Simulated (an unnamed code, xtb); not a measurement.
One start relaxed at several levels (xtb for GFN2-xTB, else the unnamed code in def2-TZVP; the unnamed code runs unrestricted): C4B, start arrangement: linear chain, atoms in the order B-C-C-C-C.

```xyz
5

B     -0.9611    -2.0372    -2.1443
C     -0.4805    -1.0186    -1.0722
C      0.0000     0.0000     0.0000
C      0.4805     1.0186     1.0722
C      0.9611     2.0372     2.1443
```
Charge 0, spin multiplicity 2.

Bonds are judged by distance (1.2 times the sum of covalent radii, 1.32 for bridging hydrogen, 1.5 where pieces are held stiffly; atoms across a flat four-ring of two O, N, S or halogen bridges, and doubly bridged s-block atoms, are not joined).

The multiplicity alone is fixed; the levels may sit in different spatial states.

```json
[
 {"level": "GFN2-xTB", "first stationary point": "minimum", "lowering from it (kcal/mol)": "0.0", "final structure": "network as at the start; a linear chain B–C–C–C–C", "point group": "C∞v", "B–C bonds (Å)": "1.374", "C–C bonds (Å)": "1.266 to 1.299", "lowest mode (cm⁻¹)": "111", "rough cost (core-s, shared machine)": "-"},
 {"level": "PBE0-D3(BJ)", "first stationary point": "minimum", "lowering from it (kcal/mol)": "0.0", "final structure": "network as at the start; a linear chain B–C–C–C–C", "point group": "C∞v", "B–C bonds (Å)": "1.364", "C–C bonds (Å)": "1.267 to 1.291", "lowest mode (cm⁻¹)": "128", "rough cost (core-s, shared machine)": "200"}
]
```

The multiplicity was held at 2; other spin states were not compared, and one may lie lower.
GFN2-xTB: This xTB method has no spin polarisation; the multiplicity only sets the occupations.
PBE0-D3(BJ): <S²> is 0.85 against 0.75 for a pure state.
